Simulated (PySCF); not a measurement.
Gas-phase reaction: InF + 2 CF3 = InF3 + C2F4

Energies from PySCF, thermal terms from the rigid-rotor harmonic-oscillator model, ideal gas at 1 bar. † marks an energy on the PBE0/def2-TZVP geometry and frequencies; other levels use their own. MP2 freezes the core. Open shells (unrestricted): CF3 (multiplicity 2); the rest are closed-shell singlets. In: scalar-relativistic def2 core potential, no spin-orbit coupling. MP2 isn't extrapolated to the basis-set limit; its ΔH°(298 K) is -251.6 kJ in def2-SVP and -248.1 kJ in def2-TZVPP. The harmonic model lacks anharmonicity and excited electronic states, which grow with temperature; levels with a mode under 35 cm⁻¹ are left out.

```csv
level,"ΔE electronic, kJ","ΔH°(298 K), kJ","ΔS°(298 K), J/K","ΔG°(1000 K), kJ"
BLYP/def2-TZVP†,-213,-209,-157,-60
HF/def2-TZVP†,-119,-115,-157,34
MP2/def2-TZVPP†,-252,-248,-157,-99
PBE/def2-SVP,-195,-192,-152,-47
PBE/def2-TZVP†,-225,-221,-157,-72
ωB97M-V/def2-TZVP†,-257,-253,-157,-104
```
ΔH° is lowest at ωB97M-V/def2-TZVP† and highest at HF/def2-TZVP†. No reference value is set beside these.
